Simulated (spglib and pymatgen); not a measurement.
Ta5Ga3B structure problem

A powder of Ta5Ga3B is hexagonal.

Simulated powder pattern, Ag Kα, λ = 0.560885 Å (kinematic, ideal powder, no thermal factors, no anomalous dispersion; the 18 strongest lines at most, above 1 %, up to 2θ = 30°):

| 2θ (°) | I/Imax (%) |
|---|---|
| 9.60 | 15 |
| 10.29 | 18 |
| 12.71 | 43 |
| 13.05 | 28 |
| 14.09 | 100 |
| 14.42 | 40 |
| 14.72 | 79 |
| 20.67 | 25 |
| 21.90 | 16 |
| 22.11 | 20 |
| 22.29 | 28 |
| 22.83 | 27 |
| 24.40 | 10 |
| 25.86 | 10 |
| 27.11 | 14 |
| 27.60 | 10.0 |
| 27.98 | 12 |
| 28.46 | 11 |

Task: Index the lines and give the lattice centring and cell parameters.

Result: Centring P, a = 7.738 Å, b = 7.738 Å, c = 5.309 Å, α = 90.00°, β = 90.00°, γ = 120.00°. Lines: 9.60° (2 0 -2 0), 10.29° (1 1 -2 1), 12.71° (2 1 -3 0), 13.05° (1 0 -1 2), 14.09° (2 1 -3 1), 14.42° (3 0 -3 0), 14.72° (1 1 -2 2), 20.67° (2 2 -4 2), 21.90° (3 2 -5 1), 22.11° (4 1 -5 0), 22.29° (2 1 -3 3), 22.83° (4 0 -4 2), 24.40° (0004), 25.86° (3 3 -6 1), 27.11° (5 0 -5 2), 27.60° (2 1 -3 4), 27.98° (3 3 -6 2), 28.46° (3 0 -3 4). The structure behind the pattern has space group P6₃/mcm (No. 193); the lines alone need not fix it.

Structure: Materials Project mp-1208348, relaxed with DFT. By spglib and pymatgen, symprec 0.01 Å.
